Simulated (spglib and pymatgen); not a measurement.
```
CELL_PARAMETERS angstrom
      4.52612     0.00000     0.00000
     -2.26306     3.91973     0.00000
      0.00000     0.00000    18.12711
ATOMIC_POSITIONS crystal
  Eu 0.00000 0.00000 0.00000
  Eu 0.00000 0.00000 0.50000
  Eu 0.00000 0.00000 0.75000
  Eu 0.00000 0.00000 0.25000
  Ga 0.33333 0.66667 0.83732
  Ga 0.66667 0.33333 0.16268
  Ga 0.66667 0.33333 0.33732
  Ga 0.33333 0.66667 0.66268
  Sn 0.66667 0.33333 0.88443
  Sn 0.33333 0.66667 0.11557
  Sn 0.33333 0.66667 0.38443
  Sn 0.66667 0.33333 0.61557
```

Q: Compute the reciprocal basis b1, b2, b3 (a_i·b_j = 2π δ_ij).

A: rows in 1/Å:
```
1.3882  0.8015  0.0000
0.0000  1.6030  0.0000
0.0000  0.0000  0.3466
```

Zone volume 0.7713 Å⁻³.

Q: How many irreducible k-points remain of a Γ-centred 9×9×2 mesh, with time reversal?

A: 24 of 162.

Coordinates from mp-1102160 of the Materials Project (computed, not measured). By spglib and pymatgen, symprec 0.01 Å.
